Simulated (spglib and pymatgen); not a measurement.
Zr3Ge in P4₂/n

```cif
data_Ge8Zr24
_chemical_formula_sum 'Zr24 Ge8'
_space_group_name_H-M_alt 'P42/n :1'
_space_group_IT_number 86
_space_group_name_Hall 'P 4n -1n'
_cell_length_a 11.10836
_cell_length_b 11.10836
_cell_length_c 5.47230
_cell_angle_alpha 90.000
_cell_angle_beta 90.000
_cell_angle_gamma 90.000
loop_
_space_group_symop_operation_xyz
  'x, y, z'
  '-y+1/2, x+1/2, z+1/2'
  '-x, -y, z'
  'y+1/2, -x+1/2, z+1/2'
  '-x+1/2, -y+1/2, -z+1/2'
  'y, -x, -z'
  'x+1/2, y+1/2, -z+1/2'
  '-y, x, -z'
loop_
_atom_site_label
_atom_site_type_symbol
_atom_site_symmetry_multiplicity
_atom_site_Wyckoff_symbol
_atom_site_fract_x
_atom_site_fract_y
_atom_site_fract_z
_atom_site_occupancy
Zr1 Zr 8 g 0.60628 0.08194 0.03345 1
Zr2 Zr 8 g 0.13974 0.02657 0.77856 1
Zr3 Zr 8 g 0.31969 0.21594 0.00699 1
Ge1 Ge 8 g 0.20468 0.04143 0.28677 1
```

### Question
State what symmetry allows for the dielectric, piezoelectric and elastic tensors.

### Answer
Point group: 4/m
Centre of inversion: yes
Chiral (Sohncke) group: no
Spontaneous polarisation: forbidden
Dielectric tensor: 2 independent; non-zero ε11, ε22, ε33
Piezoelectric tensor: all zero
Elastic tensor: 7 independent; non-zero C11, C12, C13, C16, C22, C23, C26, C33, C44, C55, C66

(Cartesian frame: a along x, b in the xy plane; Voigt indices.)

Coordinates from mp-1203324 of the Materials Project (computed, not measured). (spglib and pymatgen; tolerance 0.01 Å.)
